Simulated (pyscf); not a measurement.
## Elimination: H₃C–CH₂–O–Ge(OH)(OH)–OH -> HO–Ge(OH)(OH)–OH + ethylene (H₂C=CH₂)

Gas phase, singlet surface, charge 0. Bonds broken: O2–C3, C4–H10. Bonds formed: O2–H10. PySCF, gas phase, ωB97X-D3(BJ)/def2-SVP geometries.

Transition state (Å):

```xyz
15

Ge     0.9426     0.6057    -0.4248
O     -0.3353    -0.5101    -0.0444
C     -2.2107     0.1886    -0.1117
C     -2.3795     0.0087     1.2725
O      1.8394     0.9352     1.0554
O      0.2907     2.1401    -1.0332
O      1.9797     0.0547    -1.7484
H     -2.5425    -0.5682    -0.8272
H     -1.9326     1.1600    -0.5337
H     -1.1182    -0.3875     1.0289
H     -2.9610    -0.8484     1.6262
H     -2.3485     0.8899     1.9213
H      2.4523     1.6722     0.9483
H      0.4887     2.2502    -1.9714
H      2.1184    -0.8995    -1.7271
```

One imaginary mode, 1935i cm⁻¹; descent along it reached the two sides named, in the forms told below.

```csv
bond,change,reactant side (Å),saddle,product side
O2–C3,breaks,1.424,2.002,3.3
C4–H10,breaks,1.102,1.344,2.451
O2–H10,forms,2.7,1.334,0.969
```

Electronic energies relative to the reactant's lowest minimum found (kJ/mol):

| level | barrier | reaction energy | reverse barrier |
|---|---|---|---|
| ωB97X-D3(BJ)/def2-TZVP | 291.8 | +82.6 | 209.2 |
| PBE/def2-TZVP | 241.3 | +65.7 | 175.6 |
| r²SCAN/def2-TZVP | 261.1 | +74.0 | 187.1 |
| B3LYP-D3(BJ)/def2-TZVP | 266.9 | +66.5 | 200.4 |
| PBE0-D3(BJ)/def2-TZVP | 276.5 | +83.7 | 192.8 |
| M06-2X/def2-TZVP | 292.9 | +74.7 | 218.1 |
| ωB97M-D3(BJ)/def2-TZVP | 278.2 | +67.9 | 210.3 |
| HF/def2-TZVP | 347.6 | +47.5 | 300.1 |

With ωB97M-D3(BJ)/def2-TZVP energies and thermal terms (ideal gas, 1 atm, RRHO with modes under 100 cm⁻¹ raised to 100, one conformer, R ln 2 for chiral ones without a mode under 150 cm⁻¹), in kJ/mol:

```json
[
 {"T (K)": "298", "ΔH‡": "256.7", "ΔG‡": "256.2", "ΔH": "+54.6", "ΔG": "+7.7"},
 {"T (K)": "600", "ΔH‡": "258.1", "ΔG‡": "255.1", "ΔH": "+54.6", "ΔG": "-40.1"},
 {"T (K)": "900", "ΔH‡": "258.8", "ΔG‡": "253.4", "ΔH": "+52.2", "ΔG": "-87.0"},
 {"T (K)": "1200", "ΔH‡": "258.6", "ΔG‡": "251.6", "ΔH": "+48.4", "ΔG": "-132.9"}
]
```

On the product side the descent ends in a complex, 21.6 kJ/mol under the separated species and 230.8 kJ/mol under the saddle at ωB97X-D3(BJ)/def2-TZVP. One saddle was located; it need not be the lowest between these sides. Elements up to Kr have no core potential and no relativistic terms here.
